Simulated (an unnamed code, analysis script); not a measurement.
Entries from a set of simulations; values are calculated unless marked as measured. Some values are withheld and marked by numbers in brackets.

### CoO: spin spirals and exchange

The structure is cubic, space group Fm-3m (No. 225). The conventional cell has a = 4.263 Å, b = 4.263 Å, c = 4.263 Å, α = 90.00°, β = 90.00°, γ = 90.00°. Co has 6 O at 2.13 Å nearest. Nearest to O lie 6 Co at 2.13 Å. Farther neighbours and most contacts between anions are not listed.

| Quantity | Value |
| --- | --- |
| method | LDA, PAW set soft_1 (files made for PBE); spin spirals by the generalised Bloch theorem, no spin–orbit coupling (and 2 further levels or steps) |
| program | unnamed code and analysis script 1 |
| settings of one run | cutoff 420 eV, 16×16×16 k-mesh, Fermi-Dirac occupations, smearing width 0.05 eV, cone angle 90 °, wavevectors 11, starting moments 2.43 0 μB |
| notes | The fit misses by 0.21 % of the energy range, so the shells describe the path well, though few points can’t fix distant couplings. Without a U, semilocal functionals delocalise the d or f electrons of such compounds, which shrinks moments, overestimates superexchange, narrows or closes the gap and can change the order. In doubt: the program’s search for lower states was switched off, so a lower magnetic state than those reached may exist. |
| lowest point of the path | [1] |
| highest point | 98.7 meV a magnetic atom |
| J of the nearest shell | 6.28 meV |
| mean-field temperature | 836 K |

Q: Give the missing entries.

[1] lowest point of the path (CoO): q = (0.5, 0.5, 0.5), -149 meV a magnetic atom from q = 0. The state at q = (0.5, 0.5, 0.5) lies 149 meV a magnetic atom below the ferromagnetic start, so that start is not the lowest state; a flat spiral with q made of halves, on one magnetic atom a cell, is a collinear order of a doubled cell.

Measured cost of this study's runs, whether or not they are used above (unnamed code, CoO, 2 atoms, cutoff 420 eV), on shared hosts:

| run | level | k-mesh | hardware | runs | wall time |
| --- | --- | --- | --- | --- | --- |
| SCF | LDA, spin-polarised | 8×8×8 | 1 thread of Arm Neoverse V2 | 1 | 2.1 s |
| SCF, from a saved state | LDA, spin-polarised | 16×16×16 | 2 threads of Arm Neoverse V2 | 1 | 2.7 s |
| SCF, from a saved state | LDA, spin spiral | 16×16×16 | 1 thread of Arm Neoverse V2 | 11 | 11 s to 7.6 min each |

Each time is that of one step. Some steps read the files of earlier runs, which need not all be listed here.

[Hosts, paths, dates, database ids (printed as entryN), source tags and the programs' standing remarks are cut or masked in the printed files.]
